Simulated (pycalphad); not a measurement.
# Phase fractions of Al-0.6757Mg-2.713Mn (wt.%)

All values are pycalphad results on the COST 507 light-alloy database (1999) (1 atm), not direct measurements. The data set is of 1999 and partly superseded. Phase fractions are per mole of atoms. Diffusion is slow at the low end, where real alloys seldom reach equilibrium.

```csv
T (K),LIQUID,AL6MN,FCC_A1,AL12MN
975,1.000,-,-,-
925,0.364,0.045,0.591,-
875,-,0.069,0.931,-
825,-,0.081,0.919,-
775,-,0.087,0.913,-
725,-,0.091,0.909,-
675,-,0.093,0.907,-
625,-,-,0.825,0.175
575,-,-,0.825,0.175
525,-,-,0.825,0.175
475,-,-,0.825,0.175
425,-,-,0.825,0.175
375,-,-,0.825,0.175
```

Database names, with the compositions (at.%) that they take in these runs: AL6MN: Al 86 Mn 14; AL12MN: Al 92 Mn 8. FCC_A1 is fcc.
